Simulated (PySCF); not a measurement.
Gas-phase reaction: 3 Si(OH)₄ + 2 O₃ + (H₂SiO)₃ ⇌ 3 Si₂O(OH)₆

Computed with PySCF and rigid-rotor harmonic-oscillator thermochemistry at 1 bar. † marks an energy on the PBE0/def2-TZVP geometry and frequencies; other levels use their own. MP2 freezes the core. All species are closed-shell singlets. No R ln 2 is added for the mirror-image form of Si₂O(OH)₆. (H₂SiO)₃, Si₂O(OH)₆: computed as isolated molecules; such fragments, hydroxides, amides, oligomers or adducts are transient or little studied in the gas. MP2 isn't extrapolated to the basis-set limit; its ΔH°(298 K) is -2340.1 kJ in def2-SVP and -2470.2 kJ in def2-TZVPP. The harmonic model lacks anharmonicity and excited electronic states, which grow with temperature; levels with a mode under 35 cm⁻¹ are left out. Strong static correlation: O₃. Internal rotation in Si(OH)₄, Si₂O(OH)₆ is treated as a harmonic vibration of one conformer, which makes the entropy rough. Soft modes under 120 cm⁻¹ make the harmonic entropy rough for (H₂SiO)₃.

```
level               ΔE electronic, kJ  ΔH°(298 K), kJ  ΔS°(298 K), J/K  ΔG°(1600 K), kJ
------------------  -----------------  --------------  ---------------  ---------------
M06-2X/def2-TZVP†               -2684           -2620             -459            -1952
MP2/def2-SVP†                   -2404           -2340             -459            -1672
PBE/def2-SVP                    -2197           -2132             -506            -1378
r2SCAN/def2-TZVP†               -2455           -2391             -459            -1723
LDA/def2-TZVP†                  -2462           -2397             -459            -1730
ωB97M-V/def2-TZVP†              -2565           -2501             -459            -1834
ωB97X-V/def2-TZVP†              -2505           -2441             -459            -1774
```
ΔH° is lowest at M06-2X/def2-TZVP† and highest at PBE/def2-SVP. No reference value is set beside these.
